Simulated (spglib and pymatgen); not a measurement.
Simulated powder pattern, Fe Kα, λ = 1.93735 Å (kinematic, ideal powder, no thermal factors, no anomalous dispersion; the 14 strongest lines at most, above 1 %, up to 2θ = 90°):

```csv
2θ (°),I/Imax (%)
33.50,100
37.29,8.7
37.37,9.8
42.94,4.7
47.17,30
49.04,39
60.70,16
63.24,11
64.96,16
70.40,8.2
77.20,4.7
81.67,12
85.48,6.6
87.68,4.1
```

Task: To which candidate does the pattern belong?
A) SrP, P-62m (No. 189), a = b = 8.0855 Å, c = 6.0470 Å, α = β = 90.00°, γ = 120.00°
B) SrBr2, Pnma (No. 62), a = 11.3959 Å, b = 4.7375 Å, c = 7.8334 Å, α = β = γ = 90.00°
C) AlP, F-43m (No. 216), a = b = c = 5.4730 Å, α = β = γ = 90.00°
D) BP, F-43m (No. 216), a = b = c = 4.5321 Å, α = β = γ = 90.00°

Result: A, SrP, P-62m (No. 189), a = b = 8.0855 Å, c = 6.0470 Å, α = β = 90.00°, γ = 120.00°

Other candidates: SrBr2, DFT-relaxed, Materials Project mp-567744; AlP, DFT-relaxed, Materials Project mp-1550; BP, DFT-relaxed, Materials Project mp-1479.

Coordinates from mp-7931 of the Materials Project (computed, not measured). Analysis: spglib and pymatgen, 0.01 Å.
